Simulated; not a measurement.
**Quick settings and what they miss: VSi2 (P1, 9 atoms in the cell)**

Self-consistent single point.

```yaml
crystal:
  lattice:
    - [4.53480, 0.00000, 0.00000]
    - [-2.26740, 3.92725, 0.00000]
    - [0.00000, 0.00000, 6.31890]
  atoms:
    - { symbol: V, position: [0.01184, 0.47516, 0.18202] }
    - { symbol: V, position: [0.47396, 0.00536, 0.51506] }
    - { symbol: V, position: [0.50943, 0.51735, 0.83295] }
    - { symbol: Si, position: [0.84376, 0.68272, 0.50493] }
    - { symbol: Si, position: [0.16915, 0.83165, 0.83832] }
    - { symbol: Si, position: [0.33219, 0.15101, 0.14236] }
    - { symbol: Si, position: [0.15374, 0.34285, 0.48824] }
    - { symbol: Si, position: [0.82790, 0.14081, 0.85713] }
    - { symbol: Si, position: [0.67804, 0.85309, 0.13897] }
```

Computed with LDA (PW92), PAW files made with PBE (plane waves).

Base settings: basis.ecutwfc = 420 eV; kpoints.mp_grid.grid = 6 6 4; hamiltonian.xc = lda; hamiltonian.pseudopotentials = {kind: paw} (the program's default PAW files); scf.occupations.method = methfessel_paxton; scf.occupations.width = 0.1 eV.

Tight run (finer mesh or higher cutoff; not a proven limit): basis.ecutwfc: 420 eV → 590 eV; kpoints.mp_grid.grid: 6 6 4 → 9 9 6; scf.convergence.dr2_threshold: default (1e-07 eV) → 1e-09 eV. It gave Fermi level (on the code's own zero) 14.14 eV; pressure 1.46 GPa; largest force (vector length) 5.178 eV/Å.

Quick runs, as changes from the base:
- A: the base itself
- B: basis.ecutwfc: 420 eV → 250 eV; kpoints.mp_grid.grid: 6 6 4 → 1 1 1; scf.occupations.method: methfessel_paxton → fermi_dirac; scf.occupations.width: 0.1 eV → 0.136 eV
- C: basis.ecutwfc: 420 eV → 210 eV; kpoints.mp_grid.grid: 6 6 4 → 4 4 4
- D: basis.ecutwfc: 420 eV → 335 eV; kpoints.mp_grid.grid: 6 6 4 → 2 2 2; hamiltonian.xc: lda → pbesol; kpoints.mp_grid.shift: default → 0.5 0.5 0.5 [PBEsol]
- E: basis.ecutwfc: 420 eV → 335 eV; kpoints.mp_grid.grid: 6 6 4 → 6 6 6

Energies are extrapolated to zero smearing width, which holds to low order in the width alone.

Dashes: energy of D, another energy zero.

† marks runs with another functional, U, potentials or spin treatment: their distance from the tight run is not a convergence error alone.

The count of work is k-points × plane waves × bands × iterations; it is no time. 

Pressures in the table are the program's without its Pulay estimate, at a fixed set of plane waves; the tight run's value above holds the estimate.

The starting cell comes from a database of computed structures (which also holds hypothetical and non-ambient phases and stackings), without a prior relaxation at this level. Its atoms were displaced at random from the sites of space group no. 180. Spin polarisation is off. In the base run, forces exceed 1 eV/Å.

```csv
run,energy less tight (meV/atom),pressure less tight (GPa),largest miss in a force vector (eV/Å),count of work / tight
A,-0.5,-0.02,0.031,0.15
B,318.1,-28.49,1.015,0.00090
C,1116.4,-67.29,0.275,0.025
D†,–,3.44,0.428,0.0049
E,11.8,-1.19,0.024,0.16
```

Among the runs at the tight run's level, the energy misses run from 0.5 to 1116.4 meV/atom.

Left out of this page: 1 run of the series outside the window shown, repeating another row's setting, or not comparable.

Keys are those of the program.
